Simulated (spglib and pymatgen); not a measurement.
Simulated powder pattern, Cu Kα, λ = 1.54184 Å (kinematic, ideal powder, no thermal factors, no anomalous dispersion; the 14 strongest lines at most, above 1 %, up to 2θ = 90°):

| 2θ (°) | I/Imax (%) |
|---|---|
| 14.46 | 28 |
| 20.50 | 28 |
| 25.18 | 53 |
| 29.15 | 100 |
| 32.68 | 16 |
| 35.90 | 14 |
| 41.70 | 75 |
| 44.36 | 8.7 |
| 49.33 | 24 |
| 51.68 | 27 |
| 60.44 | 12 |
| 66.52 | 9.8 |
| 68.49 | 34 |
| 76.11 | 25 |

Task: Pick the candidate that matches the pattern.
A) Cs2AgBiI6, Fm-3m (No. 225), a = b = c = 12.2537 Å, α = β = γ = 90.00°
B) Cs2TlBiI6, Fm-3m (No. 225), a = b = c = 12.8518 Å, α = β = γ = 90.00°
C) Cs2NdAgI6, Fm-3m (No. 225), a = b = c = 12.3423 Å, α = β = γ = 90.00°
D) Cs2YAgI6, Fm-3m (No. 225), a = b = c = 12.1957 Å, α = β = γ = 90.00°

Result: A, Cs2AgBiI6, Fm-3m (No. 225), a = b = c = 12.2537 Å, α = β = γ = 90.00°

Other candidates: Cs2YAgI6, DFT-relaxed, Materials Project mp-1112931; Cs2TlBiI6, DFT-relaxed, Materials Project mp-1112501; Cs2NdAgI6, DFT-relaxed, Materials Project mp-1113269.

Structure: Materials Project mp-1113264, relaxed with DFT. Analysis: spglib and pymatgen, 0.01 Å.
